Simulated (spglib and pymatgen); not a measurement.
Pd3(PbSe)2: one structure

A powder of Pd3(PbSe)2 is trigonal.

Simulated powder pattern, Cu Kα, λ = 1.54184 Å (kinematic, ideal powder, no thermal factors, no anomalous dispersion; the 18 strongest lines at most, above 1 %, up to 2θ = 90°):

```tsv
2θ (°)	I/Imax (%)
18.16	23
20.93	19
29.72	79
29.82	59
35.01	33
35.05	22
36.63	78
36.79	36
42.60	100
46.66	24
47.99	15
52.74	17
52.80	25
61.72	38
61.93	23
74.06	27
74.26	19
77.88	17
```

Q: Index the lines and give the lattice centring and cell parameters.

A: Centring R, a = 6.0120 Å, b = 6.0120 Å, c = 14.6573 Å, α = 90.00°, β = 90.00°, γ = 120.00°. Lines: 18.16° (0003), 20.93° (0 1 -1 2), 29.72° (1 1 -2 0), 29.82° (1 0 -1 4), 35.01° (0 2 -2 1), 35.05° (1 1 -2 3), 36.63° (2 0 -2 2), 36.79° (0006), 42.60° (0 2 -2 4), 46.66° (2 0 -2 5), 47.99° (1 1 -2 6), 52.74° (3 0 -3 0), 52.80° (2 1 -3 4), 61.72° (2 2 -4 0), 61.93° (2 0 -2 8), 74.06° (2 2 -4 6), 74.26° (0 2 -2 10), 77.88° (4 0 -4 4). The structure behind the pattern has space group R-3m, hexagonal axes (No. 166); the lines alone need not fix it.

The structure is the DFT-relaxed one (GGA, GGA+U or r2SCAN) of Materials Project entry mp-1078089. By spglib and pymatgen, symprec 0.01 Å.
